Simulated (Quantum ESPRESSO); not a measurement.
```
CELL_PARAMETERS angstrom
      0.00000     4.84292     4.69908
      4.84292     0.00000     4.69908
      4.84292     4.84292     0.00000
ATOMIC_POSITIONS crystal
  Cs 0.75000 0.75000 0.75000
  Cs 0.25000 0.25000 0.25000
  Rb 0.50000 0.50000 0.50000
  As 0.00000 0.00000 0.00000
  F  0.78402 0.21598 0.21598
  F  0.21598 0.78402 0.78402
  F  0.21598 0.78402 0.21598
  F  0.78402 0.21598 0.78402
  F  0.21888 0.21888 0.78112
  F  0.78112 0.78112 0.21888
```
The cell was made here from a computed Materials Project entry: strained by -2 % along the cube axis and by +1 % across it, atoms relaxed (PBE without dispersion, pw.x of a modified build of Quantum ESPRESSO, symmetry kept). The parent is Cs2RbAsF6 in Fm-3m; whether this form has been observed was not checked. Stability against distortions was not tested.

A lattice sum over point charges, one formal value an element (Cs +1, Rb +1, As +3, F -1), with no Sternheimer factor, costs far less than a self-consistent run. Taken along the main axis of each site's self-consistent tensor, it gives:

```csv
site,"V along that axis, point charges (a.u.)"
Rb (atom 3),-0.003
As (atom 4),-0.004
"F1 (atoms 5, 6, 7, 8)",0.081
"F2 (atoms 9, 10)",0.089
```

How do the values of PBE PAW (JTH datasets; density from pw.x of Quantum ESPRESSO, gradients reconstructed from it by a script) compare?


```json
[
 {"site": "Rb", "Vzz, PAW (a.u.)": "-0.252", "PAW over point charges": "72"},
 {"site": "As", "Vzz, PAW (a.u.)": "-0.119", "PAW over point charges": "33"},
 {"site": "F1", "Vzz, PAW (a.u.)": "0.733", "PAW over point charges": "9.1"},
 {"site": "F2", "Vzz, PAW (a.u.)": "0.702", "PAW over point charges": "7.9"}
]
```
  Cores are frozen. Against all-electron runs on small test molecules, this scheme's |Vzz| missed by −8 % on As, −6 to +4 % (−29 % in KF) on F. Rb had no test against all-electron runs.
